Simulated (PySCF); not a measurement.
Metal–ligand bonds in Zn(NH2)1–Y. All species are isolated molecules in the gas phase. One relaxed conformer stands for each flexible species; it need not be the lowest. Multiplicities are imposed; where one is given, others were not computed. Strings in code marks are SMILES.

Quantity: electronic energy of homolysis of the metal–ligand bond (relaxed doublet parts, no counterpoise, zero-point or spin–orbit term), in kcal/mol.

A: F: [Zn(NH2)(F)]
B: Br: [Zn(NH2)(Br)]
C: Cl: [Zn(NH2)(Cl)]

### Question
Order them by electronic energy of homolysis of the metal–ligand bond (relaxed doublet parts, no counterpoise, zero-point or spin–orbit term) (lowest first) at the level B3LYP/3-21G // TPSS-D3(BJ)/def2-SVP (PySCF).

### Answer
B (101.3 kcal/mol), C (112.6 kcal/mol), A (143.3 kcal/mol)
